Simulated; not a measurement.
Molecule: C$_{4}$H$_{5}$FO, charge 0, multiplicity 1. SMILES: C1=C(COC1)F
Coordinates optimised at B3LYP-D3(BJ)/def2-TZVP:
```xyz
11

F      2.0023     0.5630     0.2072
C      0.7014     0.2776     0.0866
C     -0.3197     1.1085     0.1760
C     -1.5736     0.3149    -0.0307
O     -1.1413    -1.0417    -0.2438
C      0.2770    -1.1300    -0.1820
H     -0.2821     2.1699     0.3631
H     -2.1457     0.6494    -0.9038
H     -2.2405     0.3454     0.8386
H      0.6814    -1.5096    -1.1285
H      0.5864    -1.8142     0.6177
```

Property: atomisation energy (electronic, to ground-state atoms); the coupled-cluster value holds the core correlation from cc-pwCVTZ, in kcal/mol. Cores are frozen in the correlated levels unless marked. Open shells are spin-unrestricted. No spin-orbit coupling. Non-relativistic. Basis-set limits of correlation are two-point, X^-3; Hartree-Fock from the larger set. The bracket is a focal-point correction in the basis named.

Level to compare with: RI-MP2/CBS(cc-pVTZ,cc-pVQZ)+[CCSD(T)-MP2]/cc-pVTZ plus the core term, 1127.4 kcal/mol. It is a level with limits of its own, and the differences hold the functionals' basis error too.

### Question
Rank these functionals by how close they come to RI-MP2/CBS(cc-pVTZ,cc-pVQZ)+[CCSD(T)-MP2]/cc-pVTZ, closest first: SVWN5/def2-TZVPD; PBE0/def2-TZVPD; r2SCAN0/def2-TZVPD; CAM-B3LYP/def2-TZVPD.

### Answer
CAM-B3LYP/def2-TZVPD (range-separated hybrid, 1124.9 kcal/mol, difference -2.5), PBE0/def2-TZVPD (global hybrid, 1132.5 kcal/mol, difference 5.1), r2SCAN0/def2-TZVPD (hybrid meta-GGA, 1104.9 kcal/mol, difference -22.5), SVWN5/def2-TZVPD (LDA, 1320.7 kcal/mol, difference 193.3)
